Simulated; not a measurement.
**Parameter sweep on Al2Te3 (P1, 5 atoms in the cell)**

```
Al2Te3
1.0
    1.89357     1.09325     8.79013
   -1.89357     1.09325     8.79013
    0.00000    -2.18651     8.79013
Al Te
2 3
Direct
  0.40315   0.40330   0.39000
  0.60042   0.60408   0.59836
  0.00192   0.99619   0.00265
  0.20500   0.20564   0.21342
  0.78950   0.79079   0.79557
```

Base run A: LDA (PW92), default PAW files made with PBE, self-consistent single point.

Its settings: basis.ecutwfc = 420 eV; kpoints.mp_grid.grid = 6 6 6; hamiltonian.xc = lda; hamiltonian.pseudopotentials = {kind: paw} (the program's default PAW files); scf.occupations.method = fermi_dirac; scf.occupations.width = 0.1 eV.

The starting cell was generated: these elements placed on a structure prototype, without a prior relaxation; it need not be a known phase or ordering of this composition. Its atoms were displaced at random. In the base run, with a pressure of about 10 GPa the cell is away from its equilibrium volume at this level. In the base run, forces exceed 1 eV/Å. The program's pressure includes its estimate of the finite-basis (Pulay) stress. The run gives no clean gap (levels at the Fermi energy touch, overlap or are partly filled at this smearing), which alone does not show that the compound is a metal.

ΔF is the free energy per atom less that of run A. 

| run | scf.mixing.algorithm, scf.mixing.ndim | ΔF (meV/atom) | pressure (GPa) | largest force (eV/Å) | iterations |
|---|---|---|---|---|---|
| A | default (the program chose MSR1), default | 0.00 | 9.73 | 1.837 | 8 |
| B | anderson, default | 0.00 | 9.73 | 1.837 | 8 |
| C | anderson, 12 | 0.00 | 9.73 | 1.837 | 8 |
| D | broyden, default | 0.00 | 9.73 | 1.837 | 8 |
| E | broyden, 20 | 0.00 | 9.73 | 1.837 | 8 |
| F | msr1, default | 0.00 | 9.73 | 1.837 | 8 |
| G | msr1, 1 | 0.00 | 9.73 | 1.837 | 26 |

Runs B, C, D, E, F, G reached the same state as A (within 1 meV/atom). The fewest iterations to that state were 8 (A, B, C, D, E, F); the most were 26.

Keys are those of the program.
